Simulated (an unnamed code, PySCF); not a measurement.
Scan of H2Si, singlet: symmetric bend, bond length relaxed. Scanned: H-Si-H angle. Other coordinates (Si-H bond length) were minimised at B3LYP/def2-TZVP. Each profile is relative to its own lowest point.

| a / ° | A | B | C |
|---|---|---|---|
| 180 | — | 74.4 | — |
| 170.09 | — | 70.1 | 66.0 |
| 157.76 | — | 56.0 | 49.5 |
| 149.87 | — | 45.1 | 39.0 |
| 140.66 | — | 32.7 | 27.9 |
| 129.28 | 20.5 | 19.4 | 16.5 |
| 120.29 | 12.5 | 11.0 | 9.2 |
| 108.38 | 4.8 | 3.3 | 2.6 |
| 100.28 | 1.6 | 0.4 | 0.2 |
| 89.10 | 0.0 | 0.0 | 0.0 |
| 81.01 | 1.1 | 2.5 | 2.2 |
| 70.52 | 5.5 | 9.4 | 8.0 |
| 60 | 13.4 | 20.5 | 17.3 |

Energies in kcal/mol.

Question: Assign the columns to these levels of theory: CASSCF(6,6)/aug-cc-pVDZ (unnamed code); RHF/aug-cc-pVDZ (unnamed code); restricted LDA (SVWN5)/6-31G*, spherical d (PySCF).

Answer: A is RKS-LDA (SVWN5)/6-31G*; B is RHF/aug-cc-pVDZ; C is CASSCF(6,6)/aug-cc-pVDZ.

A dash means that the run gave no value there, or that the column was ended at a point which the program doubted or which failed a test of continuity chosen for this set; such a test can also cut sound points.
